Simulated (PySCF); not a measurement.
Gas-phase reaction: 6 HBNH + BCl₃.NH₃ = B₃N₃Cl₃H₃ + 2 B₂H₆ + 2 N₂

Energies from PySCF, thermal terms from the rigid-rotor harmonic-oscillator model, ideal gas at 1 bar. † marks an energy on the PBE0/def2-TZVP geometry and frequencies; other levels use their own. CCSD(T) freezes the core. 6-31G* has spherical d functions here. All species are closed-shell singlets. Adducts (BCl₃.NH₃) have no counterpoise correction, and HF, PBE, BLYP, B3LYP and PBE0 lack dispersion. HBNH, BCl₃.NH₃: computed as isolated molecules; such fragments, hydroxides, amides, oligomers or adducts are transient or little studied in the gas. CCSD(T) isn't extrapolated to the basis-set limit.

HF/6-31G* gives ΔH°(298 K) = -804 kJ.

Question: What do ωB97M-V/def2-TZVP†, CCSD(T)/def2-SVP†, M06-2X/def2-TZVP† give?

Answer: ωB97M-V/def2-TZVP†: -675 kJ; CCSD(T)/def2-SVP†: -697 kJ; M06-2X/def2-TZVP†: -683 kJ. For scale, ΔH°(298 K) is -804 kJ at this level, -675 kJ at ωB97M-V/def2-TZVP†, and runs from -804 to -106 kJ over the 18 levels computed († marks an energy on the PBE0/def2-TZVP geometry).
